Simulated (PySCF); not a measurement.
Gas-phase reaction: Ti(OH)4 ⇌ TiO2 + 2 OH + 2 H

Computed with PySCF and rigid-rotor harmonic-oscillator thermochemistry at 1 bar. † marks an energy on the PBE0/def2-TZVP geometry and frequencies. MP2 freezes the core. Open shells (unrestricted): OH (multiplicity 2), H (multiplicity 2); the rest are closed-shell singlets. Spin-orbit splitting is ignored; it lowers the true energy and changes the entropy of OH. Ti(OH)4: computed as isolated molecules; such fragments, hydroxides, amides, oligomers or adducts are transient or little studied in the gas. MP2 isn't extrapolated to the basis-set limit.

PBE0/def2-SVP† gives ΔH°(298 K) = 1473 kJ.

### Question
What do MP2/def2-TZVPP†, HF/def2-TZVP†, BLYP/def2-TZVP† give?

### Answer
MP2/def2-TZVPP†: 1412 kJ; HF/def2-TZVP†: 1292 kJ; BLYP/def2-TZVP†: 1428 kJ. For scale, ΔH°(298 K) is 1473 kJ at this level, 1500 kJ at ωB97M-V/def2-TZVP†, and runs from 1245 to 1959 kJ over the 19 levels computed.
